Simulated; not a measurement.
# Tl2PbBrF5 (vacancy-ordered double perovskite-derived) (I4mm): excitons and absorption by GW and BSE

Aim: the lowest excitons of Tl2PbBrF5 (vacancy-ordered double perovskite-derived) (I4mm), their binding, and the absorption edge.

Program: an electronic-structure code. Level of theory: G0W0 and the Bethe-Salpeter equation on PBE, plane waves, PAW. Results are calculated unless marked as measured.

### Step 1. Set-up

It takes space group I4mm (No. 107, tetragonal). The conventional cell has a = 6.968 Å, b = 6.968 Å, c = 8.550 Å, α = 90.00°, β = 90.00°, γ = 90.00°. Nearest to Tl lie 4 F at 3.16 Å. Nearest to Pb lie 5 F at 2.08 to 2.13 Å and 1 Br at 2.65 Å. Nearest to F lie 1 Pb at 2.13 Å. Nearest to Br lie 1 Pb at 2.65 Å. Nearest to F lie 1 Pb at 2.08 Å. It derives from Tl2PbF6. Farther neighbours and most contacts between anions are not listed.

As a file:

```cif
data_structure
_symmetry_space_group_name_H-M 'I4mm'
_symmetry_Int_Tables_number 107
_cell_length_a 6.9677
_cell_length_b 6.9677
_cell_length_c 8.5501
_cell_angle_alpha 90.000
_cell_angle_beta 90.000
_cell_angle_gamma 90.000
_cell_volume 415.10
loop_
_atom_site_label
_atom_site_type_symbol
_atom_site_symmetry_multiplicity
_atom_site_Wyckoff_symbol
_atom_site_fract_x
_atom_site_fract_y
_atom_site_fract_z
_atom_site_occupancy
Tl1 Tl 4 b 0.00000 0.50000 0.22477 1
Pb1 Pb 2 a 0.00000 0.00000 0.99877 1
F1 F 8 c 0.28414 0.28414 0.49689 1
Br1 Br 2 a 0.00000 0.00000 0.30838 1
F2 F 2 a 0.00000 0.00000 0.75575 1
```

The structure was relaxed with PBE-D3(BJ). The runs that relaxed it are not among those shown. Spin-orbit coupling is left out unless a step names it.

### Step 2. G0W0 for the gap opening

Now the one-shot GW correction: screening in the RPA, then the self-energy of the levels asked for. This step takes PAW set soft_1 files.

This step: G0W0 on PBE, plane waves, PAW; PAW set soft_1.

input.yaml

```yaml
crystal:
  lattice:
    - [-3.4838447642, 3.4838447642, 4.2750681565]
    - [3.4838447642, -3.4838447642, 4.2750681565]
    - [3.4838447642, 3.4838447642, -4.2750681565]
  atoms:
    - { symbol: Tl, position: [0.7247651756, 0.2247651756, 0.5] }
    - { symbol: Tl, position: [0.2247651756, 0.7247651756, 0.5] }
    - { symbol: Pb, position: [-0.0012346271, -0.0012346271, 0.0] }
    - { symbol: F, position: [0.7810338576, 0.7810338576, 0.5682820329] }
    - { symbol: F, position: [0.7810338576, 0.2127518247, 0.0] }
    - { symbol: F, position: [0.2127518247, 0.7810338576, 0.0] }
    - { symbol: F, position: [0.2127518247, 0.2127518247, 0.4317179671] }
    - { symbol: Br, position: [0.3083813745, 0.3083813745, 0.0] }
    - { symbol: F, position: [0.755751537, 0.755751537, 0.0] }
kpoints:
  mp_grid: { grid: [4, 4, 4] }
hamiltonian:
  xc: pbe
  pseudopotentials: { kind: paw, paw: { folder: soft_1 } }
scf:
  occupations: { method: fixed }
gw:
  n_empty_bands: 1044
  ecut_chi: 170.0
  qp_bands: [v3, c3]
  qp_kpoints: band_edges
  screening: { model: contour_deformation }
```

Launch:

```bash
$ dft run input.yaml --threads 2 --pin off --max-ram 92160MiB --backend cuda --events-out ev --progress --plain --runs-dir out --devices 1 --max-vram 13GiB
```

Numbers of over 12 decimals in the logs are rounded to 6 here.

The program printed:

```text
GPUs: using 1 of 1 available (devices: 1).
Engine: dft, x86_64-unknown-linux-gnu
Pseudopotentials: kind: paw
Pseudopotential: Tl, paw, valence charge 13, recommended cutoff 420 eV (normal), soft_1/Tl.paw
Pseudopotential: Pb, paw, valence charge 14, recommended cutoff 420 eV (normal), soft_1/Pb.paw
Pseudopotential: F, paw, valence charge 7, recommended cutoff 420 eV (normal), soft_1/F.paw
Pseudopotential: Br, paw, valence charge 7, recommended cutoff 420 eV (normal), soft_1/Br.paw
Functional definition: PBE
  parameter kappa = 0.804
  parameter beta = 0.066725
  exchange = pbe_x(kappa = kappa, mu = beta*pi^2/3)
  correlation = pbe_c(beta = beta)
device memory: the entry about to start is reckoned to put 2.5 GiB on a device that reports 38.1 GiB free (of which the cap on the GPU budget leaves the run 13.0 GiB)
GPU FFT provider: cuFFT
GPU libraries: cuBLAS 13.8.2, cuFFT 12.4.0, cuSOLVER 12.3.4
Crystal: 9 atoms, lattice volume = 207.549 Å³
Basis set: ecut = 420 eV, 4051 PW (Γ)
Bands: 50, of which v1, the nominal top of the filled ones, is band 41 counted from 1 (40 counted from 0)
Symmetry: 8 space group operations
Space group: I4mm (ITA 107), of the structure as read, at distance tolerance 5.9e-5 Å
k-points: 13 of 64 (time reversal used)
Non-local potential: Tl, projectors of the file, l = 0: 2, l = 1: 2, l = 2: 2, l = 3: 1
Non-local potential: Pb, projectors of the file, l = 0: 2, l = 1: 2, l = 2: 2, l = 3: 1
Non-local potential: F, projectors of the file, l = 0: 2, l = 1: 2, l = 2: 1
Non-local potential: Br, projectors of the file, l = 0: 2, l = 1: 2, l = 2: 2
[...]
k-point 12: bands = [... 37 lower, 1.4075, 1.4755, 1.6614, 1.6614, 5.1679, 6.6406, 7.6897, 7.6897, ... 5 higher]
--- G₀W₀: contour deformation, 7 samples at zero and on the imaginary axis and 3 off it, 64 q-points, 1044 empty bands' worth ---
  eigenvalues of the whole cell's RPA ε∞ on this k-mesh (on a slab, of 1 + 4πα/V) = 2.9690, 2.9963, 2.9963; static W/v taken at q = 0 is 0.334762
  bands read: the sum over 1085 bands ends inside a degenerate multiplet in 2 slots, whose members it reads at an even weight; the widest, k=7: bands 1085 to 1086 (counted from 1) at 1/2 each
  gw.qp_kpoints: band_edges: 13 of 13 stored k-points solved, in 1 pass; an edge of the gap read off the rows below is read off those points alone
    ik  band        ε_KS         Σx   Σc(E_QP)       V_xc       Z   E_QP_lin       E_QP  E_QP is
     0    39      1.9121   -24.2418     3.1368   -19.9858  0.7316     0.7562     0.7929  root
     0    40      2.1845   -22.0370     3.3262   -17.4132  0.7311     0.8264     0.8869  root
     0    41      2.1845   -22.0370     3.3262   -17.4132  0.7311     0.8264     0.8869  root
     0    42      4.6434   -17.1559    -2.3472   -20.4171  0.7790     5.5664     5.5574  root
     0    43      7.4841    -8.1697    -2.9327   -11.9087  0.8155     8.3009     8.2903  root
     0    44      8.4824    -7.6489    -3.2509   -11.7519  0.8125     9.3480     9.3344  root
     1    39      1.7658   -24.5593     3.3097   -20.1230  0.7284     0.5992     0.6392  root
     1    40      2.2463   -20.7688     2.7725   -16.6692  0.7399     0.8572     0.9192  root
[...]
12    41      1.6614   -19.4895     2.9658   -15.2225  0.7244     0.2709     0.3603  root
    12    42      5.1679   -16.4728    -2.4990   -19.9361  0.7740     6.1457     6.1322  root
    12    43      6.6406    -7.7753    -3.0767   -11.5810  0.8211     7.3794     7.3697  root
    12    44      7.6897    -7.6594    -3.1355   -11.5466  0.8215     8.4487     8.4414  root
[key lines of the parts left out:]
SCF converged after 11 iterations
Free energy (F): -41627.735310 eV
Fermi energy:    2.562201 eV
```

It took 3.8 min on 1 × NVIDIA H100 80GB HBM3 (shared by 6 runs) with 2 threads of AMD EPYC 7R13 (Zen 3), shared host; peak memory 5.1 GiB; 5.8 min of CPU time.

This step gave:

| Item | Value |
| --- | --- |
| bands summed | 1085 |
| RPA ε∞ on this mesh (eigenvalues) | 2.969, 2.996, 2.996 |
| plane waves in the screening matrix | 1057 |
| q-points in the mesh | 64 |
| G0W0 gap on the mesh | 4.357 eV |
| k of the valence top | 0, 0, -0.5 |
| k of the conduction bottom | 0, 0, 0 |
| starting gap on the mesh | 2.081 eV |
| Z at the valence top | 0.7515 |
| Z at the conduction bottom | 0.7790 |
| least direct G0W0 gap on the computed points | 4.662 eV |

The gap on the mesh goes from 2.08 eV to 4.36 eV, a correction of +2.28 eV. Between the two edge states, bare exchange in place of the xc potential would open the gap by 6.97 eV, and correlation takes back 4.69 eV.

The least gap on the mesh changes by +2.276 eV and the levels at the start's least direct gap part by 2.319 eV; the latter is taken as a rigid shift (scissors) of the empty bands in the next step.

### Step 3. Excitons and spectrum

Optical absorption needs the electron-hole interaction, solved here in a basis of vertical transitions on the mesh. The screening is rebuilt for this mesh, statically, with 337 empty bands and 150 eV, which need not match the G0W0 run that gave the shift.

This step: Bethe-Salpeter equation with static RPA screening on PBE, plane waves, PAW; PAW set soft_1.

Changes to input.yaml since step 2:

```diff
@@ -23,6 +23,14 @@
 gw:
-  n_empty_bands: 1044
-  ecut_chi: 170.0
-  qp_bands: [v3, c3]
-  qp_kpoints: band_edges
-  screening: { model: contour_deformation }
+  n_empty_bands: 337
+  ecut_chi: 150
+  qp_bands: [v1, c1]
+  qp_kpoints: []
+  bse:
+    transition_bands: [v19, c6]
+    qp_source: scissors
+    spin: both
+    broadening: 0.1
+    e_max: 10
+    de: 0.1
+    n_excitons: 12
+    scissors: 2.319
```

The program printed:

```text
GPUs: using 1 of 1 available (devices: 1).
[...]
GPU FFT provider: cuFFT
GPU libraries: cuBLAS 13.8.2, cuFFT 12.4.0, cuSOLVER 12.3.4
Crystal: 9 atoms, lattice volume = 207.549 Å³
Basis set: ecut = 420 eV, 4051 PW (Γ)
Bands: 50, of which v1, the nominal top of the filled ones, is band 41 counted from 1 (40 counted from 0)
[... 1 set-up line left out ...]
[...]
k-points: 13 of 64 (time reversal used)
[...]
GPU buffer pool allocated for 91125 grid points (all kernels)
[...]
SCF iter   1: F=—  HF=-41638.840336 eV  |F-HF|=—  |Δ(HF+E_count)|=         —  Δρ=1.40e-1  dr2=4.23e1  ethr=3.10e-3  ⟨swp⟩=5.0  Hψ=2143  notcnv=0  defer=81
[...]
SCF iter  11: F=-41627.735310 eV  HF=-41627.735310 eV  |F-HF|=7.81e-9  |Δ(HF+E_count)|=   2.95e-7  Δρ=2.87e-6  dr2=1.92e-8  ethr=1.22e-10  ⟨swp⟩=12.3  Hψ=2839  notcnv=0
SCF 1 converged in 11 iterations: F = -41627.735310 eV  dr2 = 1.92e-8
[...]
NSCF: frozen V_eff on 13 k-points
[...]
G₀W₀ screening: q 1/13
[... further progress lines ...]
BSE kernel: spin channel 1/2
BSE solve: spin channel 1/2
BSE kernel: spin channel 2/2
BSE solve: spin channel 2/2
[...]
SCF converged after 11 iterations
Free energy (F): -41627.735310 eV
[...]
Internal energy: -41627.735310 eV  (E = F + TS)
E sigma→0 (E₀):  -41627.735310 eV
Fermi energy:    2.562201 eV
[...]
--- Band table (eV; the first three rows and the last of 13) ---
  k-point 0: bands = [... 37 lower, 0.9547, 1.9121, 2.1845, 2.1845, 4.6434, 7.4841, 8.4824, 8.4824, ... 5 higher]
  k-point 1: bands = [... 37 lower, 1.0245, 1.7658, 2.2463, 2.3405, 4.7893, 7.0933, 7.8319, 8.2514, ... 5 higher]
  k-point 2: bands = [... 37 lower, 1.2328, 1.6299, 2.3882, 2.5622, 4.9051, 6.8588, 7.0526, 7.8503, ... 5 higher]
  k-point 12: bands = [... 37 lower, 1.4075, 1.4755, 1.6614, 1.6614, 5.1679, 6.6406, 7.6897, 7.6897, ... 5 higher]
--- G₀W₀: static screening alone, 64 q-points, 337 empty bands' worth ---
[...]
no quasiparticle row is asked (gw.qp_kpoints: []): no self-energy is formed
--- BSE, the full Hamiltonian: transition bands 23..47 (1-based), QP source scissors Δ = 2.3190 eV, η = 0.1000 eV ---
  direct gap over the transition bands E_g = 4.6619 eV
  independent-particle ε₂ (isotropic): the first peak in photon energy that reaches 0.5 of the largest value on the photon grid stands at 7.7000 eV
  singlet: D = 7334 transitions (at most N_k N_v N_c = 64·19·7), matrices of 107.65 MB by symmetry, their asymmetry as assembled 2.68e-13
    solver: dense (7334 poles)
    ε₂ (isotropic): the first peak in photon energy that reaches 0.5 of the largest value on the photon grid stands at 6.0000 eV
    lowest excitons Ω (binding E_g − Ω): Ω1 = 3.1274 eV (1.5345 eV) Ω2 = 3.1274 eV (1.5345 eV) Ω3 = 3.9272 eV (0.7347 eV)
  triplet (exchange-off; dark — its exciton energies are the physical product): D = 7334 transitions (at most N_k N_v N_c = 64·19·7), matrices of 107.65 MB by symmetry, their asymmetry as assembled 2.69e-13
    solver: dense (7334 poles)
[...]
```

Wall time 53 s (1 × NVIDIA H100 80GB HBM3 (shared by 6 runs) with 2 threads); peak memory 2.9 GiB.

Numbers from this step:

| Property | Result |
| --- | --- |
| RPA ε∞ on this mesh (eigenvalues) | 2.967, 2.996, 2.996 |
| lowest singlet exciton | 3.127 eV |
| binding of the lowest state below the direct gap | 1.535 eV |
| first strong exciton (over a fiftieth of the strongest listed) | 3.127 eV |
| direct gap of the transition levels | 4.662 eV |
| transitions in the window | 7334 |
| lowest triplet exciton | 2.840 eV |
| triplet binding | 1.822 eV |

The lowest singlet stands at 3.127 eV, 1.535 eV under the least direct gap on its mesh.

Singlet. Lines of the exciton spectrum (strongest = 100):

```
position (eV)  lines merged             label  weight, relative
        3.127             2  binding 1.535 eV                14
        3.927             1  binding 0.735 eV               100
        3.982             2  binding 0.680 eV               0.0
        4.062             1  binding 0.600 eV               0.0
        4.063             2  binding 0.599 eV               8.2
        4.142             1  binding 0.520 eV               0.0
        4.143             1  binding 0.519 eV               0.0
        4.174             2  binding 0.488 eV                32
```

Labels count from the least direct gap. A state built on deeper or higher bands can be bound though it lies near or above that gap.

The ε₂ has structure finer than the step of the table below, so its rows give means over 0.5 eV, whole bins alone (the curve runs from 0 to 10 eV). Peaks (eV: height): BSE xx=yy 4.40: 1.61, 6.00: 9.30, 6.60: 4.81, 7.10: 7.21; BSE zz 3.90: 3.99, 6.60: 8.06, 8.20: 3.23; no interaction, no local fields xx=yy 7.70: 4.43, 8.50: 6.53; no interaction, no local fields zz 5.70: 4.76, 7.90: 5.48, 8.20: 5.17, 9.00: 3.96.

Lorentzian half-width 0.1 eV; transition window only. Limits: finite bands, cutoff and mesh; no spin-orbit coupling. ε₂ against photon energy; means over each step:

```
photon energy (eV)  BSE xx=yy   BSE zz  no interaction, no local fields xx=yy  no interaction, no local fields zz
               0.5    0.00378  0.00397                                0.00201                             0.00263
               1.0    0.00799  0.00850                                0.00415                             0.00545
               1.5     0.0132   0.0144                                0.00656                             0.00873
               2.0     0.0208   0.0233                                0.00945                              0.0128
               2.5     0.0368   0.0398                                 0.0132                              0.0183
               3.0      0.170   0.0832                                 0.0184                              0.0266
               3.5      0.129    0.405                                 0.0270                              0.0407
               4.0      0.622     2.41                                 0.0469                              0.0714
               4.5       1.27     1.06                                  0.228                               0.234
               5.0      0.482    0.297                                  0.578                                1.05
               5.5       1.06    0.534                                  0.420                                2.87
               6.0       6.39     1.95                                  0.788                                2.57
               6.5       4.16     5.04                                   1.02                                1.47
               7.0       5.28     3.14                                   2.01                               0.949
               7.5       2.30     2.19                                   3.32                                2.10
               8.0       1.57     2.11                                   4.60                                4.94
               8.5       1.33     2.22                                   5.90                                3.67
               9.0      0.859     2.12                                   3.30                                3.23
               9.5       1.00    0.921                                   2.59                                2.18
```

### Step 4. Outcome

| Item | Value |
| --- | --- |
| direct gap of the transition levels | 4.662 eV |
| lowest singlet exciton | 3.127 eV |
| binding of the lowest state below the direct gap | 1.535 eV |
| first strong exciton (over a fiftieth of the strongest listed) | 3.127 eV |
| lowest triplet exciton | 2.840 eV |
| BSE settings | 4×4×4 mesh, bands v19 to c6, scissors 2.319 eV, screening to 150 eV, broadening 0.1 eV |
| known limits | not at the basis limit; no spin-orbit coupling |

In words: The lowest singlet lies at 3.127 eV, 1.535 eV below the direct gap of 4.662 eV and is weakly allowed. The lowest triplet lies 288 meV below the lowest singlet; electron-hole exchange lifts the singlet. Averaged over the axes and within the window, the tallest peak of ε₂ lies at 8.2 eV without the electron-hole interaction and at 6.0 eV with it (not always the same feature), and its height goes from 5.8 to 6.7; the share of the area under ε₂ that lies below the direct gap goes from 1 % (broadening alone) to 10 %. One cell of this mesh carries a screened Coulomb term of about 0.58 eV (Madelung constant of a cube times e² over ε∞ and the supercell's size, a rough estimate for this lattice), and the binding is 2.7 times that, so the term does not set it; only a second mesh can show it settled. A rigid shift treats all transitions alike. In the G0W0 table the openings from the upper filled bands to the empty bands at the same k run from +1.79 to +2.39 eV (median +2.08), where the shift is +2.32 eV, so peaks stand off by such differences. Screening is static and electronic alone, with no phonons, and the spectrum holds only transitions inside the band window. The many-body steps are scalar-relativistic: spin-orbit coupling is not in them.

[Paths, hosts, dates, memory and timing lines, banners, echoed tables and standing remarks are left out of the program output.]

[Logs are printed without paths, hosts, clocks, repeated set-up lines and the standing remarks that a program may print on its own settings, such as how far it seeks lower states.]

[Runs of the session that timed out or met a known fault of the program may be left out.]

[Cells called generated may have been cut or substituted from an entry of the Crystallography Open Database or the Materials Project.]

[Hosts, paths, dates, database ids (printed as entryN), source tags and the programs' standing remarks are cut or masked in the printed files.]
